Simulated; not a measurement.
Mean-square displacements in composition GaSi15, cell Ga4Si60, held well above this temperature first, at a temperature that wasn't checked against the liquidus, so perhaps supercooled [in the run: mean temperature 1701 K (target 1800 K); density 2.65 g/cm³; one k-point, which a denser mesh shifts by 0.1 GPa in pressure and 0.10 eV/Å in forces], at 1701 K. All values below come from PBE (plane waves, PAW).

```
t (ps)  MSD Ga (Å²)  MSD Si (Å²)
------  -----------  -----------
0.024         0.033        0.080
0.034         0.065        0.150
0.052         0.146        0.304
0.076         0.290        0.528
0.112         0.545        0.891
0.166          1.00         1.53
0.244          1.78         2.55
0.358          3.08         4.13
0.526          5.28         6.57
0.772          8.79         10.1
1.136          14.6         15.2
1.668          24.3         22.9
2.450          39.5         34.2
3.600          56.2         50.6
```

Task: Which species diffuse, and with what coefficients (D = slope/6 at long times)?

Result: All species diffuse (liquid). D(Ga) is roughly 28 × 10⁻⁵ cm²/s (± 45 % between four groups of atoms; the run of 6.0 ps is short for it). D(Si) = 24 × 10⁻⁵ cm²/s (± 5 % between four groups of atoms) (1 Å²/ps = 10⁻⁴ cm²/s; fit over 20 to 60 % of the run; no finite-size correction, which would raise a liquid's D by some tens of per cent).
